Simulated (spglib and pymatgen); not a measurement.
# NdGa₂Ni₃ in P-62m

Space group P-62m (No. 189); a = 8.823 Å, b = 8.823 Å, c = 4.089 Å, α = 90.00°, β = 90.00°, γ = 120.00°

```
atom  site  symmetry       x       y       z
----  ----  --------  ------  ------  ------
Nd      2d      -6..  0.3333  0.6667  0.5000
Nd      1a      -62m  0.0000  0.0000  0.0000
Ga      3f       m2m  0.0000  0.4746  0.0000
Ga      3g       m2m  0.2728  0.2728  0.5000
Ni      6j       m..  0.2027  0.3721  0.0000
Ni      3g       m2m  0.7119  0.7119  0.5000
```

In the conventional cell, repeated periodically, the Nd atom at (0.3333, 0.6667, 0.5000) of the first cell is replaced by Sc; no atom relaxes.

Q: Which space group has the crystal after this change?

A: Hexagonal, point group -6 (order 6, from 12), Pearson symbol hP18. Geometry alone; nothing is said of energy. Sites in one of the equivalent settings:

Space group P-6 (No. 174); a = 8.823 Å, b = 8.823 Å, c = 4.089 Å, α = 90.00°, β = 90.00°, γ = 120.00°

```
atom  site  symmetry       x       y       z
----  ----  --------  ------  ------  ------
Sc      1d      -6..  0.3333  0.6667  0.5000
Nd      1f      -6..  0.6667  0.3333  0.5000
Nd      1a      -6..  0.0000  0.0000  0.0000
Ga      3j       m..  0.0000  0.4746  0.0000
Ga      3k       m..  0.2728  0.2728  0.5000
Ni      3j       m..  0.2027  0.3721  0.0000
Ni      3j       m..  0.3721  0.2027  0.0000
Ni      3k       m..  0.7119  0.7119  0.5000
```

Structure: Materials Project mp-1220258, relaxed with DFT. (spglib and pymatgen; tolerance 0.01 Å.)
